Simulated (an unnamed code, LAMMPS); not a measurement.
# Which site? a vacancy of O in glassy 62GeO2-38BaO (mol %) (76 atoms), part 3 of 3

Aim: make a vacancy of O at several sites of glassy 62GeO2-38BaO (mol %) (76 atoms), relax each, and compare their energies.

unnamed code; Kohn-Sham DFT, PBE, PAW (set soft_2), plane waves.

The cell: 18 Ge, 11 Ba and 47 O. The quench rate of 20 K/ps is many orders above laboratory rates. The starting topology of bonds comes from the classical model. Only the Γ point is sampled, in a cell whose shortest periodic width is 11 Å. The levels lack spin–orbit coupling.

So far. Step 7 (Vacancy of O, site O34): The relaxation converged after 19 steps, 0.653 eV below its start, with a largest force component of 0.034 eV/Å.

### Step 8. Vacancy of O, site O38

The site has 3 bonded neighbours (BaGe2) at 2.24 Å on average. 

File input.yaml:

```yaml
crystal:
  lattice:
    - [10.82987, 0.0, 0.0]
    - [0.0, 10.82987, 0.0]
    - [0.0, 0.0, 10.82987]
  atoms:
    [... atom lines 1 to 34 left out ...]
    - { symbol: O, position: [0.19921, 0.69918, 0.52154] }
    - { symbol: O, position: [0.87321, 0.68232, 0.61984] }
    - { symbol: O, position: [0.45134, 0.72385, 0.22882] }
    - { symbol: O, position: [0.37951, 0.63444, 0.70571] }
    - { symbol: O, position: [0.59659, 0.08003, 0.85425] }
    - { symbol: O, position: [0.64819, 0.2826, 0.32629] }
    - { symbol: O, position: [0.85311, 0.62012, 0.07456] }
    [... atom lines 42 to 75 left out ...]
magnetization:
  spin_polarized: true
kpoints:
  mp_grid: { grid: [1, 1, 1] }
hamiltonian:
  xc: pbe
scf:
  occupations: { method: fermi_dirac, width: 0.025 }
  lower_state_search: "off"
output:
  forces: true
  eigenvalues: true
relax:
  f_tol: 0.05
  max_steps: 90
```

The run is started by

```sh
$ dft run input.yaml --threads 4 --pin off --max-ram 8192MiB --backend cpu --events-out ev --progress --plain --runs-dir out
```

Numbers of over 12 decimals in the logs are rounded to 6 here.

Log:

```text
[...]
Crystal: 75 atoms, lattice volume = 1270.193 Å³
Basis set: ecut = 420 eV, 24837 PW (Γ), exchange–correlation on 150×150×150 points (8 copies of the dense FFT grid, shifted against one another)
Bands: 395, of which v1, the nominal top of the filled ones, is band 319 counted from 1 (318 counted from 0)
Symmetry: 1 space group operations
[...]
k-points: 1
[...]
Starting moments: Σ|m| = 1.8 μB on 3 of 75 sites
[...]
SCF iter   1: F=—  HF=-168935.991763 eV  |F-HF|=—  |Δ(HF+E_count)|=         —  Δρ=4.49e-2 (↑4.11e-2 ↓4.49e-2)  dr2=3.68e2  dr2_m=1.71e0  M=1.337 μB ∫|m|=1.458 μB  β_m=0.30  ethr=3.10e-3  ⟨swp⟩=10.0  Hψ=4237  notcnv=0  defer=104
[...]
SCF iter   4: F=—  HF=-168895.218133 eV  |F-HF|=—  |Δ(HF+E_count)|=    9.88e0  Δρ=1.20e-2 (↑1.20e-2 ↓1.02e-2)  dr2=1.88e1  dr2_m=2.70e-1  M=0.000 μB ∫|m|=0.176 μB  β_m=0.30  ethr=3.10e-3  ⟨swp⟩=6.0  Hψ=1980  notcnv=0  defer=136
[...]
SCF iter   8: F=—  HF=-168890.385984 eV  |F-HF|=—  |Δ(HF+E_count)|=   1.75e-2  Δρ=1.75e-3 (↑1.75e-3 ↓1.73e-3)  dr2=7.64e-2  dr2_m=2.17e-2  M=0.000 μB ∫|m|=0.057 μB  β_m=0.30  ethr=4.27e-5  ⟨swp⟩=6.0  Hψ=1020  notcnv=0  defer=144
[...]
SCF iter  10: F=—  HF=-168890.409130 eV  |F-HF|=—  |Δ(HF+E_count)|=   1.70e-2  Δρ=4.34e-4 (↑4.34e-4 ↓3.58e-4)  dr2=8.22e-3  dr2_m=1.24e-4  M=0.000 μB ∫|m|=0.009 μB  β_m=0.59  ethr=6.95e-6  ⟨swp⟩=4.0  Hψ=1440  notcnv=0  defer=144
[...]
SCF iter  13: F=-168890.410184 eV  HF=-168890.410169 eV  |F-HF|=1.55e-5  |Δ(HF+E_count)|=   1.20e-5  Δρ=2.22e-5 (↑1.91e-5 ↓2.22e-5)  dr2=2.36e-5  dr2_m=8.73e-7  M=0.000 μB ∫|m|=0.001 μB  β_m=0.71  ethr=9.80e-9  ⟨swp⟩=18.0  Hψ=6265  notcnv=0
SCF iter  14: F=-168890.410192 eV  HF=-168890.410189 eV  |F-HF|=3.29e-6  |Δ(HF+E_count)|=   2.04e-5  Δρ=9.11e-6 (↑9.11e-6 ↓8.72e-6)  dr2=4.53e-6  dr2_m=1.86e-7  M=0.000 μB ∫|m|=0.000 μB  ethr=3.69e-9  ⟨swp⟩=3.0  Hψ=2424  notcnv=0
[...]
SCF 1 converged in 14 iterations: F = -168890.410192 eV  dr2 = 4.53e-6
[...]
relax step   1: F+E_penalty+E_count = -168890.41019225 eV  Δ(F+E_penalty+E_count) = +0.000e0 eV  max|allowed force component| = 1.259e0 eV/Å  Δτ_max = 0.0000 Å  (14 SCF iters, dr2 threshold 6.25e-5 eV, accepted)
[... from here on, the SCF cycles and remarks between the steps are left out ...]
relax step   2: F+E_penalty+E_count = -168890.89954942 eV  Δ(F+E_penalty+E_count) = -4.894e-1 eV  max|allowed force component| = 5.993e-1 eV/Å  Δτ_max = 0.1984 Å  (7 SCF iters, dr2 threshold 9.91e-5 eV, accepted)
relax step   3: F+E_penalty+E_count = -168891.11627470 eV  Δ(F+E_penalty+E_count) = -2.167e-1 eV  max|allowed force component| = 8.555e-1 eV/Å  Δτ_max = 0.1951 Å  (8 SCF iters, dr2 threshold 2.24e-5 eV, accepted)
relax step   4: F+E_penalty+E_count = -168891.21159165 eV  Δ(F+E_penalty+E_count) = -9.532e-2 eV  max|allowed force component| = 3.485e-1 eV/Å  Δτ_max = 0.0928 Å  (6 SCF iters, dr2 threshold 1.00e-4 eV, accepted)
relax step   5: F+E_penalty+E_count = -168891.26719254 eV  Δ(F+E_penalty+E_count) = -5.560e-2 eV  max|allowed force component| = 2.274e-1 eV/Å  Δτ_max = 0.0833 Å  (7 SCF iters, dr2 threshold 2.01e-5 eV, accepted)
relax step   6: F+E_penalty+E_count = -168891.28983398 eV  Δ(F+E_penalty+E_count) = -2.264e-2 eV  max|allowed force component| = 2.150e-1 eV/Å  Δτ_max = 0.2000 Å  (8 SCF iters, dr2 threshold 8.58e-6 eV, accepted)
relax step   7: F+E_penalty+E_count = -168891.31355925 eV  Δ(F+E_penalty+E_count) = -2.373e-2 eV  max|allowed force component| = 8.023e-2 eV/Å  Δτ_max = 0.0406 Å  (6 SCF iters, dr2 threshold 1.97e-5 eV, accepted)
relax step   8: F+E_penalty+E_count = -168891.26000413 eV  Δ(F+E_penalty+E_count) = +5.356e-2 eV  max|allowed force component| = 2.232e-1 eV/Å  Δτ_max = 0.2000 Å  (11 SCF iters, rejected (line search))
relax step   9: F+E_penalty+E_count = -168891.32301693 eV  Δ(F+E_penalty+E_count) = -9.458e-3 eV  max|allowed force component| = 3.571e-2 eV/Å  Δτ_max = 0.0631 Å  (10 SCF iters, accepted)
SCF converged after 10 iterations
Magnetization: 0.0000 μB (319.0000 up, 319.0000 down)
Absolute magnetization: 0.0000 μB (∫|ρ↑−ρ↓|, with the PAW one-centre terms)
[...]
Per-site moments (μB) at R_I (Å): [(-3.7244034988021625e-10, 0.726404), (2.665887949834866e-10, 0.716857), (-3.762580159946153e-9, 0.712261), (1.0185407454058382e-9, 0.757642), (-1.4946069168671167e-9, [...]
Free energy (F): -168891.323017 eV
[...]
Internal energy: -168891.323017 eV  (E = F + TS)
E sigma→0 (E₀):  -168891.323017 eV
Fermi energy:    6.682093 eV
[...]
Σ components = -168891.323017   (vs F -168891.323017, Δ=0.00e0)
--- Forces (eV/Å), atoms counted from 1 ---
  atom   1  Ge     0.00387794    -0.00708326     0.00271742
  atom   2  Ge    -0.00477538     0.00144545     0.00392963
  atom   3  Ge    -0.01047488     0.00172983     0.00198861
  atom   4  Ge    -0.00593395    -0.00655692     0.00066375
[...]
atom  75  O     -0.00098879     0.00749136     0.00063427
  max |Σ_I F_I| component: 4.05e-5 eV/Å
--- Band table (eV) ---
[...]
--- Relaxed structure (9 steps of the walk, 8 accepted, 0 SCFs on fresh bases) ---
  F+E_penalty+E_count = -168891.32301693 eV   max|allowed force component| = 3.571e-2 eV/Å
  atoms:
    - { symbol: Ge, position: [0.842907, 0.787649, 0.738093] }
    - { symbol: Ge, position: [0.496713, 0.341621, 0.278198] }
    - { symbol: Ge, position: [0.372556, 0.877248, 0.278530] }
    - { symbol: Ge, position: [0.734119, 0.150037, 0.388966] }
[...]
- { symbol: O, position: [0.700016, 0.459210, 0.514487] }
```

The job ended after 5.1 min (4 threads of Arm Neoverse V2, shared host; peak memory 2.8 GiB; 20 min of CPU time).

The relaxation converged after 9 steps, 0.913 eV below its start, with a largest force component of 0.036 eV/Å.

### Step 9. Vacancy of O, site O58

The site has 4 bonded neighbours (Ba2Ge2) at 2.34 Å on average. 

input.yaml, the sections that differ from step 8:

```yaml
crystal:
  lattice:
    - [10.82987, 0.0, 0.0]
    - [0.0, 10.82987, 0.0]
    - [0.0, 0.0, 10.82987]
  atoms:
    [... atom lines 1 to 54 left out ...]
    - { symbol: O, position: [0.59216, 0.59437, 0.01712], spin: 0.6 }
    - { symbol: O, position: [0.36543, 0.96945, 0.14641] }
    - { symbol: O, position: [0.03015, 0.28054, 0.77943] }
    - { symbol: O, position: [0.39605, 0.38975, 0.40472] }
    - { symbol: O, position: [0.07044, 0.05202, 0.26153] }
    - { symbol: O, position: [0.26134, 0.20195, 0.64969] }
    - { symbol: O, position: [0.72093, 0.34762, 0.75475] }
    [... atom lines 62 to 75 left out ...]
# magnetization, kpoints, hamiltonian, scf, output, relax: as in step 8
```

Log:

```text
[...]
Pseudopotentials: kind: paw
Pseudopotential: Ge, paw, valence charge 14, recommended cutoff 420 eV (normal), Ge.paw
Pseudopotential: Ba, paw, valence charge 10, recommended cutoff 420 eV (normal), Ba.paw
Pseudopotential: O, paw, valence charge 6, recommended cutoff 420 eV (normal), O.paw
[... 5 lines on functional and potentials left out ...]
Crystal: 75 atoms, lattice volume = 1270.193 Å³
Basis set: ecut = 420 eV, 24837 PW (Γ), exchange–correlation on 150×150×150 points (8 copies of the dense FFT grid, shifted against one another)
Bands: 396, of which v1, the nominal top of the filled ones, is band 319 counted from 1 (318 counted from 0)
Symmetry: 1 space group operations
Space group: P1 (ITA 1), of the structure as read, at distance tolerance 1.1e-4 Å
Magnetic group: BNS 1.1 (UNI 1), of the structure as read, at distance tolerance 1.1e-4 Å
k-points: 1
[... 7 lines on functional and potentials left out ...]
Initial density: superposition of atomic densities (chi_scale 0.1, normalization cell, long waves 32 % of neutral atoms (reshape's long-wave potential 1.32 eV rms, cloud 2.81 Å wide))
Starting moments: Σ|m| = 2.4 μB on 4 of 75 sites
Initial wavefunctions: pseudopotential atomic-orbital guess
[...]
SCF iter   1: F=—  HF=-168931.188949 eV  |F-HF|=—  |Δ(HF+E_count)|=         —  Δρ=4.34e-2 (↑4.11e-2 ↓4.34e-2)  dr2=3.04e2  dr2_m=1.71e0  M=0.110 μB ∫|m|=0.435 μB  β_m=0.30  ethr=3.10e-3  ⟨swp⟩=9.5  Hψ=4116  notcnv=0  defer=107
preconditioner: auto → Resta (q_TF=auto, 2.432 Å⁻¹)  ε∞=3.6  [insulator: Δε(μ)=0.081 eV  Ē_g=15.804 eV  σ=0.025 eV  W_gap=0.66  n_scr=304 (ndim 8)  ℏωp=25.4 eV  f_vac=0.038  D(μ)=25.59/eV (n_scr^D=146)  ε∞_Penn≈3.6]
spin=Collinear: Resta preconditioning applied to the charge; magnetization (m = ρ↑ − ρ↓) channel mixes plain (no charge-response kernel on spin).
SCF iter   2: F=—  HF=-168906.716488 eV  |F-HF|=—  |Δ(HF+E_count)|=    2.45e1  Δρ=2.99e-2 (↑2.81e-2 ↓2.99e-2)  dr2=5.48e1  dr2_m=8.73e-1  M=0.000 μB ∫|m|=0.250 μB  β_m=0.30  ethr=3.10e-3  ⟨swp⟩=5.0  Hψ=1399  notcnv=0  defer=133
SCF iter   3: F=—  HF=-168896.811167 eV  |F-HF|=—  |Δ(HF+E_count)|=    9.91e0  Δρ=1.86e-2 (↑1.71e-2 ↓1.86e-2)  dr2=2.27e1  dr2_m=4.43e-1  M=0.000 μB ∫|m|=0.191 μB  β_m=0.30  ethr=3.10e-3  ⟨swp⟩=3.5  Hψ=1373  notcnv=0  defer=136
[...]
SCF iter   7: F=—  HF=-168890.348729 eV  |F-HF|=—  |Δ(HF+E_count)|=   5.81e-2  Δρ=1.82e-3 (↑1.82e-3 ↓1.81e-3)  dr2=3.39e-2  dr2_m=3.08e-2  M=0.000 μB ∫|m|=0.071 μB  β_m=0.30  ethr=3.29e-5  ⟨swp⟩=6.0  Hψ=1012  notcnv=0  defer=146
Mixer restart at iter 7: flushing history
spin-set hold released at iteration 7 (site moments contracting): the magnetisation degrees of freedom join the quasi-Newton model from the next iteration; the mixer history was flushed
SCF iter   8: F=—  HF=-168890.355488 eV  |F-HF|=—  |Δ(HF+E_count)|=   6.76e-3  Δρ=1.30e-3 (↑1.30e-3 ↓1.27e-3)  dr2=1.65e-2  dr2_m=1.61e-2  M=0.000 μB ∫|m|=0.057 μB  β_m=0.63  ethr=5.32e-6  ⟨swp⟩=2.0  Hψ=895  notcnv=0  defer=146
SCF iter   9: F=—  HF=-168890.375871 eV  |F-HF|=—  |Δ(HF+E_count)|=   2.04e-2  Δρ=4.04e-4 (↑4.04e-4 ↓4.04e-4)  dr2=6.95e-3  dr2_m=3.62e-4  M=0.000 μB ∫|m|=0.018 μB  β_m=0.58  ethr=2.59e-6  ⟨swp⟩=2.0  Hψ=1079  notcnv=0  defer=146
[...]
SCF iter  13: F=-168890.378224 eV  HF=-168890.378223 eV  |F-HF|=1.09e-6  |Δ(HF+E_count)|=   6.81e-6  Δρ=1.07e-5 (↑1.02e-5 ↓1.07e-5)  dr2=4.10e-6  dr2_m=4.58e-7  M=0.000 μB ∫|m|=0.001 μB  β_m=0.72  ethr=2.60e-9  ⟨swp⟩=18.5  Hψ=5029  notcnv=0
SCF iter  14: F=-168890.378226 eV  HF=-168890.378226 eV  |F-HF|=1.77e-7  |Δ(HF+E_count)|=   2.63e-6  Δρ=5.55e-6 (↑5.39e-6 ↓5.55e-6)  dr2=1.24e-6  dr2_m=1.09e-7  M=0.000 μB ∫|m|=0.000 μB  ethr=6.43e-10  ⟨swp⟩=3.0  Hψ=2392  notcnv=0
WARN: the starting moments were not kept: the SCF closed with an absolute magnetisation of 4.0e-4 μB, where they sum to 2.4 μB in size (4 sites). That is at most 0.1 of that sum. Measured as dr2_m measures the in/out step, that magnetisation stands 2.3e-8 eV from none, [...]
SCF 1 converged in 14 iterations: F = -168890.378226 eV  dr2 = 1.24e-6
[...]
relax step   1: F+E_penalty+E_count = -168890.37822581 eV  Δ(F+E_penalty+E_count) = +0.000e0 eV  max|allowed force component| = 9.764e-1 eV/Å  Δτ_max = 0.0000 Å  (14 SCF iters, dr2 threshold 6.25e-5 eV, accepted)
[...]
relax step   2: F+E_penalty+E_count = -168890.63365523 eV  Δ(F+E_penalty+E_count) = -2.554e-1 eV  max|allowed force component| = 6.272e-1 eV/Å  Δτ_max = 0.1979 Å  (8 SCF iters, dr2 threshold 5.96e-5 eV, accepted)
[...]
relax step   5: F+E_penalty+E_count = -168891.00224065 eV  Δ(F+E_penalty+E_count) = -1.115e-1 eV  max|allowed force component| = 3.426e-1 eV/Å  Δτ_max = 0.2000 Å  (8 SCF iters, dr2 threshold 5.08e-5 eV, accepted)
[...]
relax step  10: F+E_penalty+E_count = -168891.08958379 eV  Δ(F+E_penalty+E_count) = -3.182e-3 eV  max|allowed force component| = 6.845e-2 eV/Å  Δτ_max = 0.0402 Å  (9 SCF iters, accepted)
[...]
relax step  13: F+E_penalty+E_count = -168891.16297350 eV  Δ(F+E_penalty+E_count) = -4.345e-2 eV  max|allowed force component| = 1.417e-1 eV/Å  Δτ_max = 0.2000 Å  (9 SCF iters, dr2 threshold 2.78e-6 eV, accepted)
[...]
spin=Collinear: Resta preconditioning applied to the charge; magnetization (m = ρ↑ − ρ↓) channel mixes plain (no charge-response kernel on spin).
[...]
```

Wall time 7.8 min (4 threads); peak memory 2.8 GiB.

The relaxation was stopped at its limit after 13 steps, 0.785 eV below its start, with a largest force component of 0.14 eV/Å.

The surroundings of the place of the removed atom, after relaxation: 10 atoms, nearest first, with positions taken from that point. Atoms keep their numbers of the cell before the removal, where the removed atom was number 58.

```tsv
atom	x	y	z	distance (Å)	bonds
Ge2	-0.39	-1.54	0.36	1.63	3
Ge8	-1.12	1.42	-1.57	2.39	4
O55	0.55	1.06	-2.23	2.53	2
O37	-0.96	2.43	-0.11	2.61	3
Ba29	2.60	-0.25	0.22	2.62	7
O47	-2.31	0.20	-1.22	2.62	3
O59	-1.63	-1.28	1.99	2.88	4
O41	1.22	-2.42	1.02	2.90	3
O32	-1.04	-2.71	-0.84	3.02	4
Ba24	-0.09	1.51	2.70	3.09	6
```

The column of bonds counts only the pairs O-Ge within 2.27 Å, O-Ba within 3.29 Å; other neighbours, such as metal atoms beside each other in a compound, aren't counted, and periodic images can show an atom twice.

The largest move is 0.58 Å, by O65.

### Step 10. The sites compared

All these cells hold the same atoms, so their energies can be compared with no chemical potential.

```tsv
site	neighbours	mean distance (Å)	atoms within 6 Å	energy over the best site (eV)	before relaxation (eV)	gain on relaxing (eV)
O30	Ge2	1.82	53	0.00	0.00	1.25
O38	BaGe2	2.24	55	0.94	0.60	0.91
O58 *	Ba2Ge2	2.34	52	1.10	0.63	0.78
O34	BaGe2	2.16	53	1.23	0.64	0.65
O71	Ba5Ge	2.83	53	1.46	0.74	0.53
```

* The relaxation didn't finish, so this cell's energy would fall further, and differences against it can move either way. Neighbours are those of the relaxed host within 2.27 Å (O-Ge), 3.29 Å (O-Ba); other pairs aren't counted.

### Step 11. Outcome

The cheapest site is O30 (2 neighbours, Ge2); the dearest, O71 (6 neighbours, Ba5Ge), costs 1.5 eV more. By coordination the energies over the best site are 0.00 eV with 2 neighbours, 0.94 to 1.23 eV with 3 neighbours, 1.10 eV with 4 neighbours and 1.46 eV with 6 neighbours. Relaxation gains 0.53 to 1.2 eV and leaves the best site the same.

**Limits.** Defects are neutral and interact with their images. The reference ran with fixed occupations, but 5 of the 5 defect cells with fermi-dirac smearing of 0.025 eV, spin polarised. In a disordered cell the relaxation can also rearrange atoms far from the site. In the spin-polarised runs the search for a state of lower energy was switched off. Only 5 of the 47 O sites were tried; unless symmetry makes the others alike to these, a cheaper one may exist.

The DFT runs together took 45 min of wall time.

[Logs are printed without paths, hosts, clocks, repeated set-up lines and the standing remarks that a program may print on its own settings, such as how far it seeks lower states.]

[Hosts, paths, dates, database ids (printed as entryN), source tags and the programs' standing remarks are cut or masked in the printed files.]
